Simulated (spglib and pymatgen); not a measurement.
Space group P4/mmm (No. 123); a = b = 3.497 Å, c = 6.981 Å, α = β = γ = 90.00°

```json
[
 {"atom": "Al", "site": "1a", "symmetry": "4/mmm", "x": "0.0000", "y": "0.0000", "z": "0.0000"},
 {"atom": "Si", "site": "1b", "symmetry": "4/mmm", "x": "0.0000", "y": "0.0000", "z": "0.5000"},
 {"atom": "Ni", "site": "1c", "symmetry": "4/mmm", "x": "0.5000", "y": "0.5000", "z": "0.0000"},
 {"atom": "Ni", "site": "1d", "symmetry": "4/mmm", "x": "0.5000", "y": "0.5000", "z": "0.5000"},
 {"atom": "Ni", "site": "4i", "symmetry": "2mm.", "x": "0.0000", "y": "0.5000", "z": "0.2570"}
]
```

The cell is strained by -3 % along [100]; perpendicular directions and fractional coordinates are kept.

Question: Which space group has the crystal after this change?

Answer: Orthorhombic, point group mmm (order 8, from 16), Pearson symbol oP8. Sites in one of the equivalent settings:

Space group Pmmm (No. 47); a = 3.3920 Å, b = 3.4969 Å, c = 6.9809 Å, α = β = γ = 90.00°

```tsv
atom	site	symmetry	x	y	z
Al	1a	mmm	0.0000	0.0000	0.0000
Si	1c	mmm	0.0000	0.0000	0.5000
Ni	1f	mmm	0.5000	0.5000	0.0000
Ni	1h	mmm	0.5000	0.5000	0.5000
Ni	2s	mm2	0.5000	0.0000	0.2570
Ni	2r	mm2	0.0000	0.5000	0.2570
```

The structure is the DFT-relaxed one (GGA, GGA+U or r2SCAN) of Materials Project entry mp-1228041. Analysis: spglib and pymatgen, 0.01 Å.
